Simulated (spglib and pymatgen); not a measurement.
**Ho2In in P6₃/mmc**

Space group P6₃/mmc (No. 194); a = b = 5.335 Å, c = 6.686 Å, α = β = 90.00°, γ = 120.00°

```
atom  site  symmetry       x       y       z
----  ----  --------  ------  ------  ------
Ho      2d      -6m2  0.6667  0.3333  0.2500
Ho      2a      -3m.  0.0000  0.0000  0.0000
In      2c      -6m2  0.3333  0.6667  0.2500
```

Problem. How many optical modes are there at Γ, of which symmetry, and which show in IR and Raman spectra?

Solution. Point group 6/mmm, 6 atoms in the primitive cell, 18 modes. Γ = 2B1g + 2E2g + 3A2u + B2u + 3E1u + E2u. Acoustic: A2u + E1u. IR active: 2A2u + 2E1u. Raman active: 2E2g. Silent: 2B1g + B2u + E2u. (Labels as in phonopy's character tables, standard setting.)

Structure: Materials Project mp-20686, relaxed with DFT. Analysis: spglib and pymatgen, 0.01 Å.
